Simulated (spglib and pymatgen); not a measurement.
Space group C2/m (No. 12); a = 10.9204 Å, b = 3.9977 Å, c = 6.9147 Å, α = γ = 90.00°, β = 127.84°

```csv
atom,site,symmetry,x,y,z
Dy,4i,m,0.0719,0.5000,0.2994
Si,4i,m,0.1430,0.0000,0.6859
Re,4i,m,0.2075,0.0000,0.0944
C,2a,2/m,0.0000,0.0000,0.0000
```

Question: Decompose the zone-centre vibrations into irreducible representations and say which are IR or Raman active.

Answer: Point group 2/m, 7 atoms in the primitive cell, 21 modes. Γ = 6Ag + 3Bg + 4Au + 8Bu. Acoustic: Au + 2Bu. IR active: 3Au + 6Bu. Raman active: 6Ag + 3Bg. Silent: none. (Labels as in phonopy's character tables, standard setting.)

Question: Can this crystal be polar, piezoelectric or chiral, and how many independent tensor components has it?

Answer: 
```
Property                                                                                                     Value
------------------------  ----------------------------------------------------------------------------------------
Point group                                                                                                    2/m
Centre of inversion                                                                                            yes
Chiral (Sohncke) group                                                                                          no
Spontaneous polarisation                                                                                 forbidden
Dielectric tensor                                                       4 independent; non-zero ε11, ε22, ε33, ε13
Piezoelectric tensor                                                                                      all zero
Elastic tensor            13 independent; non-zero C11, C12, C13, C15, C22, C23, C25, C33, C35, C44, C46, C55, C66
```

(Cartesian frame: b along y, a along x; Voigt indices.)

Coordinates from mp-1025240 of the Materials Project (computed, not measured). (spglib and pymatgen; tolerance 0.01 Å.)
